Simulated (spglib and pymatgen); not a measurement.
# LuCd₃: one structure

Input:

```yaml
crystal:
  lattice:
    - [3.57477, -5.25785, 0.00000]
    - [3.57477, 5.25785, 0.00000]
    - [0.00000, 0.00000, 4.77432]
  atoms:
    - { symbol: Lu, position: [0.62849, 0.37151, 0.25000] }
    - { symbol: Lu, position: [0.37151, 0.62849, 0.75000] }
    - { symbol: Cd, position: [0.17888, 0.82112, 0.25000] }
    - { symbol: Cd, position: [0.82112, 0.17888, 0.75000] }
    - { symbol: Cd, position: [0.11680, 0.31120, 0.25000] }
    - { symbol: Cd, position: [0.88320, 0.68880, 0.75000] }
    - { symbol: Cd, position: [0.31120, 0.11680, 0.75000] }
    - { symbol: Cd, position: [0.68880, 0.88320, 0.25000] }
```

Task: Find the space group, the conventional cell and the occupied Wyckoff positions.

Result: Orthorhombic, point group mmm, Pearson symbol oS16; the primitive cell holds 8 atoms. Sites, in one of the equivalent choices of origin:

Space group Cmcm (No. 63); a = 7.1495 Å, b = 10.5157 Å, c = 4.7743 Å, α = β = γ = 90.00°

```
atom  site  symmetry       x       y       z
----  ----  --------  ------  ------  ------
Lu      4c       m2m  0.0000  0.3715  0.2500
Cd      4c       m2m  0.0000  0.1789  0.7500
Cd      8g       ..m  0.2140  0.0972  0.2500
```

The structure is the DFT-relaxed one (GGA, GGA+U or r2SCAN) of Materials Project entry mp-11306. By spglib and pymatgen, symprec 0.01 Å.
